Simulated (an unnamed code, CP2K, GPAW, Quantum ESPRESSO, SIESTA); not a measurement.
# CaPt5 (P1, 6 atoms in the cell) computed with different codes at matched settings

Self-consistent single point.

```
CaPt5
1.0
    5.35566     0.00000     0.00000
   -2.67783     4.63814     0.00000
    0.00000     0.00000     4.39443
Ca Pt
1 5
Direct
  0.00031   0.00096   0.01205
  0.33242   0.68951   0.03193
  0.67420   0.33655   0.94939
  0.50294   0.99927   0.49920
  0.49092   0.50172   0.51942
  0.99922   0.47200   0.48802
```

Shared settings, as the unnamed code writes them: kpoints.mp_grid.grid = 4 4 4; scf.occupations.method = gaussian; scf.occupations.width = 0.0073 Ry. Potentials and cutoffs stand in the table.

```csv
code,model,pressure (GPa),largest force (eV/Å),cutoff
unnamed code,"PBEsol, PAW files made with PBE",1.94,4.117,30.9 Ry
Quantum ESPRESSO,"PBEsol, GBRV 1.5 ultrasoft (PBESOL) pseudopotentials",1.01,4.115,40 Ry
SIESTA,"GGA PBEsol, numerical atomic orbitals DZP, PseudoDojo PBEsol standard norm-conserving potentials (rewritten from UPF to PSML)",4.95,4.858,grid 350 Ry
CP2K,"PBEsol, GPW, DZVP-MOLOPT-SR-GTH basis, GTH-PBE potentials (GTH_POTENTIALS)",3.80,4.499,grid 500 Ry
GPAW,"PBEsol, GPAW PAW datasets PBEsol (made by gpaw-setup)",1.86,4.012,550 eV
```

Size of the force on each atom (eV/Å): Sizes of forces hide their directions.

| code | Ca1 | Pt2 | Pt3 | Pt4 | Pt5 | Pt6 |
|---|---|---|---|---|---|---|
| unnamed code | 0.130 | 2.656 | 4.117 | 0.555 | 1.605 | 1.022 |
| Quantum ESPRESSO | 0.130 | 2.653 | 4.115 | 0.552 | 1.603 | 1.019 |
| SIESTA | 0.163 | 3.109 | 4.858 | 0.656 | 1.873 | 1.174 |
| CP2K | 0.128 | 2.928 | 4.499 | 0.600 | 1.709 | 1.068 |
| GPAW | 0.126 | 2.580 | 4.012 | 0.550 | 1.592 | 1.012 |

On the unnamed code's run: spin-orbit coupling is off. Spin polarisation is off.

The spread over the programs that give each value: pressure within 3.94 GPa; largest force within 0.846 eV/Å.

SIESTA and CP2K use small atom-centred bases, whose incompleteness enters pressures, forces and empty levels differently from a plane-wave cutoff. The unnamed code's pressure is given at a fixed set of plane waves, as the other plane-wave codes print theirs; with its correction for the finite basis it is 2.00 GPa. In the pressure, SIESTA (by 3.08) and CP2K (by 1.94) lie more than 1 GPa from the median of the plane-wave programs. In the force vectors, SIESTA (by 0.745), CP2K (by 0.384) and GPAW (by 0.103) lie more than 0.08 eV/Å from the median of the plane-wave programs.

The shared mesh is coarse (it stands for a supercell whose shortest vector is 18 Å), so the values are not converged in it.

The starting cell comes from a database of computed structures (which also holds hypothetical and non-ambient phases and stackings), without a prior relaxation at this level. Its atoms were displaced at random from the sites of space group no. 191.

Keys are those of the unnamed code.
